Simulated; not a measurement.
DFT, PBE, plane waves, the program's default PAW files, spin-polarised: Ca4Ni3C5, supercell, atoms displaced (from the phase in space group 12, mp-28742) (C10Ca8Ni6), 24 atoms, spin-polarised from a ferromagnetic start (2 μB on Ni), ending non-magnetic. Basis and mesh were picked for this test and aren't claimed converged.

```
Quantity                                                                    Value
---------------------------------------  ----------------------------------------
cell                                     11.69, 5.85, 9.74 Å; 111.3, 111.3, 37.4°
distance to the nearest atom                                       1.30 to 2.57 Å
task                                                                 single point
k mesh                                                                      2×4×2
hamiltonian.xc                                                                pbe
kind of files                                                                 paw
scf.occupations.method                                                fermi_dirac
scf.occupations.width                                                     0.05 eV
output.forces                                                                true
magnetization.spin_polarized                                                 true
binding of workers (--pin)                                                    off
k-point pools (--kpoint-pools)                                                  1
memory maximum (--max-ram)                                                   8GiB
accuracy                                                         medium (default)
basis.precision                                                    auto (default)
basis.xc_grid                                                         2 (default)
scf.eigensolver.kind                                               auto (default)
scf.convergence.dr2_threshold                                     1e-07 (default)
scf.lower_state_search                                            light (default)
k-points after symmetry (for each spin)                                        12
bands at the start                                                            144
electrons                                                                     228
plane waves at Γ                                                             7321
cutoff (eV)                                                                   420
FFT grid                                                                 80×40×72
symmetry operations                                                             1
```

Settings of this run: scf.mixing.algorithm = broyden, scf.mixing.preconditioner = auto, scf.mixing.beta = 0.1; 4 threads.

```
iteration  dr2 (eV)     Hψ
---------  --------  -----
1            8.14e1  16060
2            3.64e1   5503
3            1.87e1   4127
4            6.42e0   5357
5            2.06e0   5985
6            1.72e0   4575
7            1.28e0   3733
8           7.97e-1   4364
9           2.37e-1   6048
10          1.14e-1   5164
11          6.93e-2   5065
12          2.62e-2   5040
13          2.07e-2   3544
14          7.55e-3   6424
…                 …      …
23          5.03e-5   4696
24          4.19e-5   3456
25          1.97e-5   5316
26          1.24e-5   3545
27          1.10e-5   3942
28          6.50e-6   3510
29          1.66e-6   4577
30          2.33e-6   6100
…                 …      …
38          1.62e-8   3456
39          4.22e-9   6100
40          2.91e-9   3462
41          2.17e-9   6148
42          6.19e-9   8056
43          5.83e-9   6368
44          4.15e-9   6172
45          1.90e-9   5420
```

It converged after 45 SCF iterations (all cycles of the run, searches included).

**Question.** Which change of one setting makes this cycle converge in far fewer steps?

**Answer.** One answer among several that fit: scf.mixing.beta = 0.7 (21 SCF iterations (all cycles of the run, searches included)) or scf.mixing.beta = not set (24 SCF iterations (all cycles of the run, searches included)) or scf.mixing.beta = 0.3 (24 SCF iterations (all cycles of the run, searches included)), all else kept. The first change moves the result by: energy under 0.001 meV/atom, forces (largest component) 0.093 meV/Å, magnetization under 0.001 μB/atom, absolute magnetization under 0.001 μB/atom. Counts are of single runs.

Keys are those of the program.
